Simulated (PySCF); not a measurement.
Gas-phase reaction: 2 SiH2F + SiF2 → 3 SiHF + HF

Computed with PySCF (xtb for GFN2) and rigid-rotor harmonic-oscillator thermochemistry at 1 bar. † marks an energy on the PBE0/def2-TZVP geometry and frequencies; other levels use their own. CCSD(T) freezes the core. Open shells (unrestricted): SiH2F (multiplicity 2); the rest are closed-shell singlets. GFN2 has no spin-polarisation term. B3LYP is the form with VWN-RPA correlation. SiH2F, SiHF: computed as isolated molecules; such fragments, hydroxides, amides, oligomers or adducts are transient or little studied in the gas. CCSD(T) isn't extrapolated to the basis-set limit; its ΔH°(298 K) is 235.4 kJ in def2-SVP and 251.2 kJ in def2-TZVPP. The harmonic model lacks anharmonicity and excited electronic states, which grow with temperature; levels with a mode under 35 cm⁻¹ are left out.

ΔH° and ΔS° at 298 K: B3LYP/def2-TZVP† 267 kJ, 134 J/K; CCSD(T)/def2-SVP† 235 kJ, 134 J/K; GFN2-xTB 230 kJ, 130 J/K; HF/def2-TZVP† 341 kJ, 134 J/K; PBE/def2-SVP 280 kJ, 133 J/K; PBE/def2-TZVP† 278 kJ, 134 J/K.

Question: With the heat capacities included, give log10 K (1 bar) at 500, 600, 1600, 1800, 2000 K from B3LYP/def2-TZVP†, CCSD(T)/def2-SVP†, GFN2-xTB, HF/def2-TZVP†, PBE/def2-SVP, PBE/def2-TZVP†.

Answer: 
```tsv
T (K)	B3LYP/def2-TZVP†	CCSD(T)/def2-SVP†	GFN2-xTB	HF/def2-TZVP†	PBE/def2-SVP	PBE/def2-TZVP†
500	-20.9	-17.5	-17.2	-28.6	-22.2	-22.0
600	-16.2	-13.4	-13.2	-22.6	-17.3	-17.1
1600	-1.8	-0.7	-0.9	-4.2	-2.2	-2.1
1800	-0.8	0.1	-0.2	-3.0	-1.3	-1.1
2000	-0.1	0.7	0.5	-2.0	-0.5	-0.4
```
